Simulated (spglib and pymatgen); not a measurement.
Space group C2/c (No. 15); a = 9.349 Å, b = 8.652 Å, c = 4.961 Å, α = γ = 90.00°, β = 101.68°

| atom | site | symmetry | x | y | z |
|---|---|---|---|---|---|
| Ti | 4e | 2 | 0.0000 | 0.7154 | 0.2500 |
| Ti | 4e | 2 | 0.0000 | 0.1036 | 0.2500 |
| P | 8f | 1 | 0.2004 | 0.4131 | 0.2936 |
| N | 8f | 1 | 0.1459 | 0.5642 | 0.0910 |
| N | 8f | 1 | 0.1203 | 0.0952 | 0.6393 |
| N | 8f | 1 | 0.1201 | 0.2661 | 0.1314 |

Task: Generate every atomic position in the conventional cell.

Result: 40 atoms, in fractional coordinates:

```
atom       x       y       z
----  ------  ------  ------
Ti    0.0000  0.2846  0.7500
Ti    0.0000  0.7154  0.2500
Ti    0.5000  0.2154  0.2500
Ti    0.5000  0.7846  0.7500
Ti    0.0000  0.1036  0.2500
Ti    0.0000  0.8964  0.7500
Ti    0.5000  0.3964  0.7500
Ti    0.5000  0.6036  0.2500
P     0.2004  0.4131  0.2936
P     0.2004  0.5869  0.7936
P     0.2996  0.0869  0.7064
P     0.2996  0.9131  0.2064
P     0.7004  0.0869  0.7936
P     0.7004  0.9131  0.2936
P     0.7996  0.4131  0.2064
P     0.7996  0.5869  0.7064
N     0.1459  0.4358  0.5910
N     0.1459  0.5642  0.0910
N     0.3541  0.0642  0.4090
N     0.3541  0.9358  0.9090
N     0.6459  0.0642  0.0910
N     0.6459  0.9358  0.5910
N     0.8541  0.4358  0.9090
N     0.8541  0.5642  0.4090
N     0.1203  0.0952  0.6393
N     0.1203  0.9048  0.1393
N     0.3797  0.4048  0.3607
N     0.3797  0.5952  0.8607
N     0.6203  0.4048  0.1393
N     0.6203  0.5952  0.6393
N     0.8797  0.0952  0.8607
N     0.8797  0.9048  0.3607
N     0.1201  0.2661  0.1314
N     0.1201  0.7339  0.6314
N     0.3799  0.2339  0.8686
N     0.3799  0.7661  0.3686
N     0.6201  0.2339  0.6314
N     0.6201  0.7661  0.1314
N     0.8799  0.2661  0.3686
N     0.8799  0.7339  0.8686
```

Coordinates from mp-989624 of the Materials Project (computed, not measured). (spglib and pymatgen; tolerance 0.01 Å.)
